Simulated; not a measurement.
Consider BAs (honeycomb bilayer).

The cell holds 4 atoms: 2 B and 2 As. Its edges and angles: a = 3.372 Å, b = 3.372 Å, c = 30.500 Å, α = 90.0°, β = 90.0°, γ = 120.0°. Regions: layer 1 (BAs-hc), 2 atoms (1 B and 1 As); layer 2 (BAs-hc), 2 atoms (1 B and 1 As). Vacuum lies along c.

```xyz
4
Lattice="3.3724 0.0000 0.0000 -1.6862 2.9206 0.0000 0.0000 0.0000 30.5000" Properties=species:S:1:pos:R:3
B     0.0000    1.9471   13.4260
As    1.6862    0.9735   13.4280
B     0.0000    1.9471   17.0740
As    0.0000    0.0000   17.0720
```

The structure was relaxed with PBE-D3(BJ). The runs that relaxed it are not among those shown.

Gaps computed with an electronic-structure code without a self-energy: PBE 0.27 eV and PBE+SOC 0.27 eV.

Q: What gap should G0W0 on PBE give (6×6×1 mesh, 443 empty bands, screening to 75 eV, PAW set soft_1 files)?

About 0.42 eV: on its mesh the run moves the gap from 0.27 eV by +0.16 eV. Bands and cutoff are finite, so the gap is not at the basis limit. The miss can reach some tenths of an eV and take either sign; the mesh is an error of its own. The mesh in the plane is coarse for a sheet; gap and any exciton binding can still move on denser ones. The many-body steps are scalar-relativistic: spin-orbit coupling is not in them.

Measured cost of this study's runs, whether or not they are used above (BAs, 4 atoms, k-mesh 6×6×1, cutoff 420 eV), all on 4 threads of Arm Neoverse V1, shared host:

| run | level | empty bands | screening cutoff | frequencies | wall time |
| --- | --- | --- | --- | --- | --- |
| SCF and bands | PBE | – | – | – | 2.9 s |
| G0W0 | PBE | 443 | 75 eV | contour deformation | 2.4 min |
| SCF and bands | PBE, spin-orbit | – | – | – | 12 s |

[Paths, hosts, dates, memory and timing lines, banners, echoed tables and standing remarks are left out of the program output.]

[Logs are printed without paths, hosts, clocks, repeated set-up lines and the standing remarks that a program may print on its own settings, such as how far it seeks lower states.]

[Runs of the session that timed out or met a known fault of the program may be left out.]

[Cells called generated may have been cut or substituted from an entry of the Crystallography Open Database or the Materials Project.]

[Hosts, paths, dates, database ids (printed as entryN), source tags and the programs' standing remarks are cut or masked in the printed files.]
